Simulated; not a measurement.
Input for FSi, SMILES F[Si] (connectivity only; charge and spin as stated), charge +1, multiplicity 1, PBE/def2-TZVPD. Geometry: B3LYP-D3(BJ)/def2-TZVPD.

Input for the program:
```yaml
crystal:
  periodic: [false, false, false]
  atoms:
    - {symbol: Si, position_ang: [0.00000000, 0.00000000, -0.60358679]}
    - {symbol: F, position_ang: [0.00000000, 0.00000000, 0.93891279]}
basis:
  gaussian:
    orbitals: def2-TZVPD
hamiltonian:
  xc: {name: PBE}
total_charge: 1
```

Log of the run:

```
WARN dft: RAYON_NUM_THREADS=1 ignored (pool sized by the plan → 1); use --threads N
Functional definition: PBE
integrals: 0.01 GiB planned
472 factors; their error is unknown
mean field: 0.15 GiB planned
mean field evaluation 1: about -10563.3665 eV, gradient 1.1e2 eV
mean field evaluation 2: about -10312.7392 eV, gradient 2.6e2 eV
mean field evaluation 4: about -10580.9782 eV, gradient 1.0e1 eV
mean field evaluation 8: about -10581.1664 eV, gradient 3.2e-2 eV
mean field -10581.16304334 eV, -388.8505696730 hartree, gradient 1.6e-5 eV, S^2 0.000000; 0 other end points of the search recorded, 0 dependent functions left out
reference -10581.16307408 eV, -388.8505708024 hartree; 11, 11 occupied and 72, 72 virtual orbitals, 472 factors
Total energy: -10581.16307408 eV, -388.8505708024 hartree
```

The calculation finished and met its thresholds.
